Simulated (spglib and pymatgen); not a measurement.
Space group P6₃/mmc (No. 194); a = b = 8.278 Å, c = 6.994 Å, α = β = 90.00°, γ = 120.00°

```json
[
 {"atom": "Cs", "site": "2d", "symmetry": "-6m2", "x": "0.6667", "y": "0.3333", "z": "0.2500"},
 {"atom": "Mn", "site": "2a", "symmetry": "-3m.", "x": "0.0000", "y": "0.0000", "z": "0.0000"},
 {"atom": "I", "site": "6h", "symmetry": "mm2", "x": "0.1627", "y": "0.3254", "z": "0.2500"}
]
```

**Question.** Do the factor-group analysis of the Γ-point phonons.

**Answer.** Point group 6/mmm, 10 atoms in the primitive cell, 30 modes. Γ = A1g + A2g + 2B1g + E1g + 3E2g + 3A2u + B1u + 2B2u + 4E1u + 2E2u. Acoustic: A2u + E1u. IR active: 2A2u + 3E1u. Raman active: A1g + E1g + 3E2g. Silent: A2g + 2B1g + B1u + 2B2u + 2E2u. (Labels as in phonopy's character tables, standard setting.)

**Question.** State what symmetry allows for the dielectric, piezoelectric and elastic tensors.

**Answer.** 
* **Point group**: 6/mmm
* **Centre of inversion**: yes
* **Chiral (Sohncke) group**: no
* **Spontaneous polarisation**: forbidden
* **Dielectric tensor**: 2 independent; non-zero ε11, ε22, ε33
* **Piezoelectric tensor**: all zero
* **Elastic tensor**: 5 independent; non-zero C11, C12, C13, C22, C23, C33, C44, C55, C66

(Cartesian frame: a along x, b in the xy plane; Voigt indices.)

Structure: Materials Project mp-540609, relaxed with DFT. Analysis: spglib and pymatgen, 0.01 Å.
